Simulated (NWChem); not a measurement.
|  | SMILES | formula | geometry optimised at |
|---|---|---|---|
| A | [GeH3][C]1=N[SiH2]O1 | CH5GeNOSi | PBE0/def2-SVP |
| B | [SiH2]1OC=[N][GeH2]1 | CH5GeNOSi | PBE0/def2-SVP |
| C | O=C=N[SiH2][GeH3] | CH5GeNOSi | PBE0/def2-SVP |
| D | N#C[O][GeH2][SiH3] | CH5GeNOSi | PBE0/def2-SVP |

Task: Rank by dipole moment, lowest first, as NWChem gives it at r2SCAN/def2-TZVP. Flexible species stand in one conformer each, which need not be the lowest.

Result: A (1.04 D), B (1.68 D), C (2.08 D), D (5.33 D)
